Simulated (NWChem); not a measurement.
Species: C$_{3}$H$_{4}$N$_{2}$; SMILES C1=NCN=C1

```xyz
9

C      0.7372     0.0000     0.9031
N      1.1817     0.0000    -0.2994
C      0.0000     0.0000    -1.1202
N     -1.1817     0.0000    -0.2994
C     -0.7372     0.0000     0.9031
H      1.3939     0.0000     1.7796
H      0.0000    -0.8814    -1.7877
H      0.0000     0.8814    -1.7877
H     -1.3939     0.0000     1.7796
```
Atoms are numbered in this order, from 1.

Program: NWChem. All runs use the structure optimised with PBE0/def2-SVP. Level: PBE0/def2-SVP with SMD (1 M gas to 1 M solution), gas-phase geometry.

For solvent water:

```yaml
solvation free energy (kcal/mol): -12.5
cavity-dispersion-structure term (kcal/mol): -5.2
dipole in solution (D): 1.42
```

What are these values for solvent toluene?


| Quantity | Result |
|---|---|
| solvation free energy (kcal/mol) | -5.4 |
| cavity-dispersion-structure term (kcal/mol) | -1.3 |
| dipole in solution (D) | 1.21 |
